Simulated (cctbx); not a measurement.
# Reading a Patterson map

Space group P6/mmm (no. 191), a = 5.3020 Å, b = 5.3020 Å, c = 8.6190 Å, α = 90.00°, β = 90.00°, γ = 120.00°, content Bi1 Mo6 Mn6.

The data are simulated with cctbx, not measured: synchrotron X-rays, λ = 0.7749 Å, to d = 0.8 Å, 95 % of the full sphere, strongest reflection 5000 counts, noise from counting, a 1.5 % proportional error and a noise floor of 8 counts (s.d.); no absorption.

Patterson synthesis, origin scaled to 1000:

```text
Patterson group P 6/m m m
      u       v       w   height  length (A)
  0.000   0.000   0.000   1000.0     0.00
  0.333   0.667   0.000    488.4     3.06
  0.333   0.667   0.500    474.7     5.29
  0.000   0.000   0.500    451.5     4.31
  0.000   0.000   0.333    411.3     2.87
  0.000   0.500   0.248    156.1     3.41
  0.333   0.667   0.334    147.4     4.20
  0.167   0.333   0.251    145.0     2.65
  0.333   0.667   0.167    137.7     3.38
  0.000   0.500   0.500     76.6     5.06
  0.000   0.500   0.000     72.9     2.65
  0.000   0.500   0.058     72.6     2.70
  0.118   0.235   0.042     14.1     1.14
  0.122   0.429   0.000     11.2     2.03
```

Q: Assign the vectors.

A peak at u stands for all pairs with xi − xj = u, with weight Σ ZiZj against Σ Z² = 21223 at the origin. Peak heights follow these weights only roughly, since form factors, motion and series ripples differ, all vectors within 0.55 Å of a peak are counted as merged into it though the farther ones add only part of their weight, and F(000) is left out, which lowers the whole map:

| u | v | w | shortest length (Å) | height | 1000 ΣZiZj/ΣZ² | pairs in the cell |
| --- | --- | --- | --- | --- | --- | --- |
| 0.333 | 0.667 | 0.000 | 3.06 | 488 | 495 | 2 × Bi–Mo, 2 × Mo–Mo |
| 0.333 | 0.667 | 0.500 | 5.28 | 475 | 495 | 2 × Bi–Mo, 2 × Mo–Mo |
| 0.000 | 0.000 | 0.500 | 4.31 | 452 | 509 | 4 × Mo–Mo, 6 × Mn–Mn |
| 0.000 | 0.000 | 0.333 | 2.87 | 411 | 412 | 2 × Bi–Mo, 1 × Mo–Mo |
| 0.000 | 0.500 | 0.248 | 3.41 | 156 | 196 | 2 × Bi–Mn |
| 0.333 | 0.667 | 0.334 | 4.20 | 147 | 166 | 2 × Mo–Mo |
| 0.167 | 0.333 | 0.251 | 2.65 | 145 | 198 | 4 × Mo–Mn |
| 0.333 | 0.667 | 0.167 | 3.38 | 138 | 166 | 2 × Mo–Mo |
| 0.000 | 0.500 | 0.500 | 5.06 | 77 | 118 | 4 × Mn–Mn |
| 0.000 | 0.500 | 0.000 | 2.65 | 73 | 118 | 4 × Mn–Mn |

The table stops at ten peaks or at a height of 45, below which ripples compete. In the model behind the data Bi, the heaviest element, has 1 independent site: (0, 0, 0), up to an allowed shift of origin. No listed peak is a Bi–Bi vector, so the position follows from the cell content and the cross vectors. The whole model:

```
atom  mult.    x    y       z  Ueq (Å²)
 Bi1      1    0    0       0    0.0029
 Mo1      2  2/3  1/3       0    0.0051
 Mo2      2  2/3  1/3     1/2    0.0070
 Mo3      2    0    0  0.3306    0.0038
 Mn1      6    0  1/2  0.2458    0.0099
```

This is a model crystal, built by substitution and not relaxed, with assumed displacement parameters.

Measured cost: 0.3 s on 1 thread of Arm Neoverse V1, shared host (cctbx, Patterson map, Mn6BiMo6).

[Logs are printed without paths, hosts, clocks, repeated set-up lines and the standing remarks that a program may print on its own settings, such as how far it seeks lower states.]
